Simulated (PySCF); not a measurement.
Gas-phase reaction: 2 SiH₃I → I₂ + 2 SiH₂ + 2 H

Computed with PySCF and rigid-rotor harmonic-oscillator thermochemistry at 1 bar. The comparison is the NASA 1993 polynomial table, which mixes measured and estimated data. After a fit of one offset per element over all species, the range-separated, M06-2X, PBE0/def2-QZVP and CCSD(T)/def2-TZVPP enthalpies, where run, lie to one side of the table for I₂ (+16 kJ/mol): a fault of the table's entry, another state or a shared error of the levels is possible; this was not checked at source. † marks an energy on the PBE0/def2-TZVP geometry and frequencies; other levels use their own. MP2 and CCSD(T) freeze the core. Open shells (unrestricted): H (multiplicity 2); the rest are closed-shell singlets. B3LYP is the form with VWN-RPA correlation. I: scalar-relativistic def2 core potential, no spin-orbit coupling. For this reaction the table lies outside the span of B3LYP, CCSD(T), M06-2X, MP2, PBE0, r2SCAN, ωB97M-V, ωB97X-V in their largest bases here; which side is off was not settled. MP2 isn't extrapolated to the basis-set limit. CCSD(T) isn't extrapolated to the basis-set limit. The table's entry may be an old estimate for SiH₃I, SiH₂ (not checked at source).

```json
[
 {"level": "table", "ΔH°(298 K), kJ": "993.3"},
 {"level": "B3LYP/def2-TZVP†", "ΔH°(298 K), kJ": "___"},
 {"level": "BLYP/def2-TZVP†", "ΔH°(298 K), kJ": "___"},
 {"level": "CCSD(T)/def2-SVP†", "ΔH°(298 K), kJ": "1011.5"},
 {"level": "HF/def2-TZVP†", "ΔH°(298 K), kJ": "945.9"},
 {"level": "MP2/def2-SVP†", "ΔH°(298 K), kJ": "1036.8"},
 {"level": "MP2/def2-TZVPP†", "ΔH°(298 K), kJ": "1076.4"},
 {"level": "PBE/def2-TZVP†", "ΔH°(298 K), kJ": "1028.6"},
 {"level": "PBE0/def2-TZVP", "ΔH°(298 K), kJ": "___"},
 {"level": "r2SCAN/def2-TZVP†", "ΔH°(298 K), kJ": "1090.1"},
 {"level": "LDA/def2-TZVP†", "ΔH°(298 K), kJ": "___"},
 {"level": "ωB97X-V/def2-TZVP†", "ΔH°(298 K), kJ": "1075.0"}
]
```

Fill in the missing entries.


- B3LYP/def2-TZVP†, ΔH°(298 K), kJ: 1029.3
- BLYP/def2-TZVP†, ΔH°(298 K), kJ: 990.3
- PBE0/def2-TZVP, ΔH°(298 K), kJ: 1057.1
- LDA/def2-TZVP†, ΔH°(298 K), kJ: 1129.3
